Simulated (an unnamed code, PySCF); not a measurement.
Reaction (SMILES): CC(C)O [propan-2-ol] + H+ → CC(C)[OH2+]
Geometries: B3LYP-D3(BJ)/def2-TZVP minima from the unnamed code, one conformer each, not searched for the lowest.

Quantity: proton affinity (enthalpy at 298 K, with B3LYP-D3(BJ) rigid-rotor harmonic-oscillator terms from PySCF), positive where the reaction releases energy, in eV. Valence correlation only, unless marked. Spin-orbit coupling is left out. Non-relativistic. Basis-set limits of correlation are two-point, X^-3; Hartree-Fock from the larger set. [CCSD(T)-MP2]/basis is that difference in the basis named.

| level | program | proton affinity (eV) |
|---|---|---|
| PBE/def2-TZVPD | unnamed code | … |
| PBE0/6-31G* | unnamed code | … |
| BHLYP-D3(BJ)/def2-TZVPD | unnamed code + dftd3 | 8.35 |
| CAM-B3LYP/def2-TZVPD | unnamed code | … |
| B2GP-PLYP-D3(BJ)/def2-TZVPD | unnamed code + dftd3 | 8.23 |
| B2PLYP-D4/def2-TZVPD | unnamed code + dftd4 | 8.22 |
| SCS-MP2/STO-3G | unnamed code | 10.75 |
| RI-MP2/CBS(cc-pVTZ,cc-pVQZ)+[CCSD(T)-MP2]/cc-pVTZ | unnamed code | 8.26 |

**Question.** Complete the blanks.

**Answer.** 
- PBE/def2-TZVPD, proton affinity (eV): 8.25
- PBE0/6-31G*, proton affinity (eV): 8.33
- CAM-B3LYP/def2-TZVPD, proton affinity (eV): 8.20
